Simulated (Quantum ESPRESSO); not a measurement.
Quadrupole interaction in Ba(MgP)2

```xyz
5
Lattice="4.3743 0.0000 0.0000 -2.1871 3.7882 0.0000 0.0000 0.0000 7.6267" Properties=species:S:1:pos:R:3 pbc="T T T"
Ba     0.0000     0.0000     0.0000
Mg     2.1871     1.2627     2.8840
Mg     0.0000     2.5255     4.7427
P      2.1871     1.2627     5.5008
P      0.0000     2.5255     2.1259
```
The geometry is a computed Materials Project entry, not a measured one. It is Ba(MgP)2 in P-3m1; whether this form has been observed was not checked. Stability against distortions was not tested. Forces on the atoms reach 0.17 eV/Å at this level.

Convention: |Vzz| is the largest principal value, η_Q = (Vxx − Vyy)/Vzz, |C_Q| = |eQVzz/h|. Cores are frozen. Ba, P had no test against all-electron runs. Spin–orbit coupling is left out, a limit on Ba. Static lattice: thermal averaging is not included.

Quadrupole moments taken as inputs (sizes, barn, from the tables of PySCF and pymatgen): ¹³⁷Ba 0.245, ²⁵Mg 0.199.

Task: What do the calculations give at each independent site (field gradients by PBE PAW (JTH datasets; density from pw.x of a modified build of Quantum ESPRESSO, gradients reconstructed from it by a script), 20 Ha, k-mesh 6×6×3 through Γ)?

Result: 
```json
[
 {"site": "Ba (atom 1)", "site symmetry": "-3m", "Vzz (10²¹ V/m²)": "-5.54", "η_Q": "0.00", "∣C_Q∣ (MHz)": "32.8 (¹³⁷Ba)"},
 {"site": "Mg (atoms 2, 3)", "site symmetry": "3m", "Vzz (10²¹ V/m²)": "under 0.2", "η_Q": "–", "∣C_Q∣ (MHz)": "under 0.94 (²⁵Mg)"},
 {"site": "P (atoms 4, 5)", "site symmetry": "3m", "Vzz (10²¹ V/m²)": "-0.27", "η_Q": "0.00", "∣C_Q∣ (MHz)": "–"}
]
```
